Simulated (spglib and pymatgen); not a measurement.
Total pair distribution g(r) of the ideal crystal, all pairs weighted alike, broadened by a Gaussian of σ = 0.08 Å:

(r (Å), g(r)): (2.1, 0.00); (2.2, 0.01); (2.3, 0.24); (2.4, 1.42); (2.5, 1.89); (2.6, 0.62); (2.7, 0.80); (2.8, 2.29); (2.9, 1.49); (3.0, 0.53); (3.1, 1.26); (3.2, 1.88); (3.3, 1.66); (3.4, 0.86); (3.5, 0.59); (3.6, 0.99); (3.7, 0.60); (3.8, 0.97); (3.9, 2.24); (4.0, 2.77); (4.1, 1.93); (4.2, 0.76); (4.3, 0.70); (4.4, 0.46); (4.5, 0.14); (4.6, 0.24); (4.7, 0.98); (4.8, 1.04); (4.9, 0.85); (5.0, 0.60); (5.1, 0.16); (5.2, 0.31); (5.3, 0.80); (5.4, 0.93); (5.5, 0.88); (5.6, 1.70); (5.7, 1.57); (5.8, 0.83); (5.9, 1.34); (6.0, 1.29)

Problem. To which candidate does the pair distribution belong?
(A) SrLuCuS3, Cmcm (No. 63), a = 3.8997 Å, b = 13.0241 Å, c = 10.0361 Å, α = β = γ = 90.00°
(B) SrLuCuSe3, Cmcm (No. 63), a = 4.0594 Å, b = 13.5476 Å, c = 10.4462 Å, α = β = γ = 90.00°
(C) SrCuSeF, P4/nmm, origin choice 1 (No. 129), a = b = 4.0938 Å, c = 8.9012 Å, α = β = γ = 90.00°

Solution. B, SrLuCuSe3, Cmcm (No. 63), a = 4.0594 Å, b = 13.5476 Å, c = 10.4462 Å, α = β = γ = 90.00°

Other candidates: SrLuCuS3, DFT-relaxed, Materials Project mp-13189; SrCuSeF, DFT-relaxed, Materials Project mp-21228.

Coordinates from mp-568191 of the Materials Project (computed, not measured). Worked out with spglib and pymatgen to 0.01 Å.
